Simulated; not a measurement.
DFT, PBE, plane waves, the program's default PAW files: diamond-structure Si, atoms displaced (Si16), 16 atoms. Basis and mesh were picked for this test and aren't claimed converged.

```yaml
cell: 7.68, 7.68, 7.68 Å; 60, 60, 60°
distance_to_the_nearest_atom: 2.26 to 2.34 Å
task: single point
k mesh: 4×4×4
hamiltonian.xc: pbe
kind_of_files: paw
scf.occupations.method: fixed
output.forces: true
accuracy: medium (default)
basis.precision: auto (default)
basis.xc_grid: 2 (default)
scf.eigensolver.kind: auto (default)
scf.mixing.algorithm: auto (default)
scf.mixing.preconditioner: auto (default)
scf.convergence.dr2_threshold: 3.20383e-07 (default)
scf.lower_state_search: light (default)
k-points after symmetry: 36
bands_at_the_start: 48
electrons: 64
plane waves at Γ: 6231
cutoff (eV): 420
FFT grid: 54×54×54
symmetry_operations: 1
```

Machine: one whole node, Arm Neoverse V2, 96 cores on 1 socket, no SMT, 1 L3 cache group; 94 cores' worth of CPU time may be used.

Each set of copies ran two to five times on the otherwise empty node; times are medians from launch to the last exit. Unless noted, each process is bound to its own block of adjacent cores. The times hold for this build (release build for Arm (Neoverse V2), one process with threads). Scratch files lie in a memory file system.

Ways to fill 88 cores (the node offers 329 GiB):
- 2 copies of 44 threads, --max-ram 122880MiB
- 88 threads, --max-ram 200GiB
- 4 copies of 22 threads, --max-ram 61440MiB
- 8 copies of 11 threads, --max-ram 30720MiB
- 22 copies of 4 threads, --max-ram 10240MiB
- 11 copies of 8 threads, --max-ram 21504MiB

Question: Many such jobs are to be run on this machine. Which way of sharing its cores gives the most finished jobs an hour?

Answer: 22 copies of 4 threads, --max-ram 10240MiB: 7200 jobs an hour; within 8 % of it: 11 copies of 8 threads, --max-ram 21504MiB; 8 copies of 11 threads, --max-ram 30720MiB. At the low end 88 threads, --max-ram 200GiB gives 4100. The best is the narrowest job tried, and narrower ones have no timing here. One job is done soonest with 88 threads, --max-ram 200GiB (0.87 s against 11 s).

```
way                                          time till all copies end  jobs an hour  memory in all, scratch files included
-------------------------------------------  ------------------------  ------------  -------------------------------------
22 copies of 4 threads, --max-ram 10240MiB                       11 s          7200                                 15 GiB
11 copies of 8 threads, --max-ram 21504MiB                      5.6 s          7000                                9.9 GiB
8 copies of 11 threads, --max-ram 30720MiB                      4.2 s          6900                                8.5 GiB
4 copies of 22 threads, --max-ram 61440MiB                      2.3 s          6300                                6.7 GiB
2 copies of 44 threads, --max-ram 122880MiB                     1.3 s          5600                                4.6 GiB
88 threads, --max-ram 200GiB                                   0.87 s          4100                                2.7 GiB
```

Keys are those of the program.
